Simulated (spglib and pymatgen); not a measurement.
## Rb₄TlSbCl₁₂ structure problem

```
CELL_PARAMETERS angstrom
      7.49954     0.00000     0.00000
      0.00000     7.49954     0.00000
      0.00000     0.00000    10.38622
ATOMIC_POSITIONS crystal
  Rb 0.50000 0.00000 0.78644
  Rb 0.50000 0.00000 0.21356
  Rb 0.00000 0.50000 0.78644
  Rb 0.00000 0.50000 0.21356
  Tl 0.00000 0.00000 0.00000
  Sb 0.50000 0.50000 0.50000
  Cl 0.00000 0.00000 0.74879
  Cl 0.00000 0.00000 0.25121
  Cl 0.50000 0.50000 0.26636
  Cl 0.50000 0.50000 0.73364
  Cl 0.72797 0.72797 0.50000
  Cl 0.27203 0.27203 0.50000
  Cl 0.27203 0.72797 0.50000
  Cl 0.72797 0.27203 0.50000
  Cl 0.24933 0.24933 0.00000
  Cl 0.75067 0.75067 0.00000
  Cl 0.75067 0.24933 0.00000
  Cl 0.24933 0.75067 0.00000
```

Task: Give the reciprocal lattice vectors (with 2π) and the volume of the Brillouin zone.

Result: rows in 1/Å:
```
0.8378  0.0000  0.0000
0.0000  0.8378  0.0000
0.0000  0.0000  0.6050
```

Zone volume 0.4246 Å⁻³.

Task: How many irreducible k-points remain of a Γ-centred 4×4×4 mesh, with time reversal?

Result: 18 of 64.

Structure: Materials Project mp-1219616, relaxed with DFT. Worked out with spglib and pymatgen to 0.01 Å.
